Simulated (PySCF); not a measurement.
Gas-phase reaction: AlH3 + F2 + H2O → AlF2OH + 4 H

Method: PySCF energies plus ideal-gas RRHO corrections (1 bar). † marks an energy on the PBE0/def2-TZVP geometry and frequencies; other levels use their own. MP2 freezes the core. Open shells (unrestricted): H (multiplicity 2); the rest are closed-shell singlets. AlH3, AlF2OH: computed as isolated molecules; such fragments, hydroxides, amides, oligomers or adducts are transient or little studied in the gas. MP2 isn't extrapolated to the basis-set limit.

```json
[
 {"level": "BLYP/def2-TZVP†", "ΔH°(298 K), kJ": "-107"},
 {"level": "MP2/def2-SVP†", "ΔH°(298 K), kJ": "-248"},
 {"level": "MP2/def2-TZVPP†", "ΔH°(298 K), kJ": "___"},
 {"level": "PBE/def2-SVP", "ΔH°(298 K), kJ": "___"},
 {"level": "PBE/def2-TZVP†", "ΔH°(298 K), kJ": "___"},
 {"level": "ωB97X-V/def2-TZVP†", "ΔH°(298 K), kJ": "-142"}
]
```

**Question.** Fill in the missing entries.

**Answer.** 
- MP2/def2-TZVPP†, ΔH°(298 K), kJ: -242
- PBE/def2-SVP, ΔH°(298 K), kJ: -121
- PBE/def2-TZVP†, ΔH°(298 K), kJ: -132
